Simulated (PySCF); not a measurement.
Gas-phase reaction: GeO + 2 GeH₃ ⇌ O + 3 GeH₂

Energies from PySCF, thermal terms from the rigid-rotor harmonic-oscillator model, ideal gas at 1 bar. † marks an energy on the PBE0/def2-TZVP geometry and frequencies; other levels use their own. MP2 freezes the core. Open shells (unrestricted): GeH₃ (multiplicity 2), O (multiplicity 3, electronic degeneracy 9); the rest are closed-shell singlets. Spin-orbit splitting is ignored; it lowers the true energy and changes the entropy of O. Ge: all electrons, no relativistic terms. GeH₃, GeH₂: computed as isolated molecules; such fragments, hydroxides, amides, oligomers or adducts are transient or little studied in the gas. MP2 isn't extrapolated to the basis-set limit; its ΔH°(298 K) is 649.0 kJ in def2-SVP and 674.8 kJ in def2-TZVPP. The harmonic model lacks anharmonicity and excited electronic states, which grow with temperature; levels with a mode under 35 cm⁻¹ are left out.

| level | ΔE electronic, kJ | ΔH°(298 K), kJ | ΔS°(298 K), J/K | ΔG°(2000 K), kJ |
|---|---|---|---|---|
| HF/def2-TZVP† | 381 | 362 | 140 | 77 |
| MP2/def2-TZVPP† | 694 | 675 | 140 | 389 |
| PBE/def2-TZVP† | 648 | 629 | 140 | 344 |
| PBE0/def2-QZVP† | 610 | 591 | 140 | 306 |
| PBE0/def2-TZVP | 605 | 586 | 140 | 300 |
| ωB97X-V/def2-TZVP† | 597 | 578 | 140 | 293 |
ΔH° is lowest at HF/def2-TZVP† and highest at MP2/def2-TZVPP†. No reference value is set beside these.
